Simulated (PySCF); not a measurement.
Gas-phase reaction: 2 LiAlF₄ + 2 AlF₂ = Li₂ + 2 Al₂F₆

Energies from PySCF, thermal terms from the rigid-rotor harmonic-oscillator model, ideal gas at 1 bar. The comparison is the NASA 1993 polynomial table, which mixes measured and estimated data. After a fit of one offset per element over all species, the range-separated, M06-2X, PBE0/def2-QZVP and CCSD(T)/def2-TZVPP enthalpies, where run, lie to one side of the table for AlF₂ (+60 kJ/mol), Li₂ (-29 kJ/mol), Al₂F₆ (+36 kJ/mol): a fault of the table's entry, another state or a shared error of the levels is possible; this was not checked at source. S°(298 K) at PBE0/def2-TZVP differs from the NASA 1993 table for LiAlF₄ (+7 J/mol/K), Al₂F₆ (+7 J/mol/K); whether the harmonic model or the table's entry is off was not settled. † marks an energy on the PBE0/def2-TZVP geometry and frequencies. CCSD(T) freezes the core. Open shells (unrestricted): AlF₂ (multiplicity 2); the rest are closed-shell singlets. B3LYP is the form with VWN-RPA correlation. For Li the outer core is correlated in a valence basis, which is rough. For this reaction the table lies outside the span of B3LYP, M06-2X, MP2, PBE0, r2SCAN, ωB97M-V, ωB97X-V in their largest bases here; which side is off was not settled. CCSD(T) isn't extrapolated to the basis-set limit. The harmonic model lacks anharmonicity and excited electronic states, which grow with temperature; levels with a mode under 35 cm⁻¹ are left out. Soft modes under 120 cm⁻¹ make the harmonic entropy rough for LiAlF₄, Al₂F₆. The table's entry may be an old estimate for LiAlF₄, AlF₂, Li₂, Al₂F₆ (not checked at source).

ΔH° and ΔS° at 298 K: table 45 kJ, -210 J/K; B3LYP/def2-TZVP† -22 kJ, -212 J/K; BLYP/def2-TZVP† 3 kJ, -212 J/K; CCSD(T)/def2-SVP† -103 kJ, -212 J/K.

Q: With the heat capacities included, give log10 K at 500, 1000, 1400, 1600, 2500 K for each.

A: 
```csv
T (K),table,B3LYP/def2-TZVP†,BLYP/def2-TZVP†,CCSD(T)/def2-SVP†
500,-15.6,-8.7,-11.2,-0.2
1000,-12.9,-9.4,-10.7,-5.2
1400,-12.0,-9.5,-10.4,-6.5
1600,-11.7,-9.5,-10.3,-6.9
2500,-10.8,-9.4,-9.9,-7.7
```
Ten kJ in ΔG° is worth 1.04 decades in K at 500 K and 0.21 at 2500 K. Holding ΔH° and ΔS° at their 298 K values would give -11.9 (table), -10.6 (B3LYP/def2-TZVP†), -11.1 (BLYP/def2-TZVP†) at 2500 K.
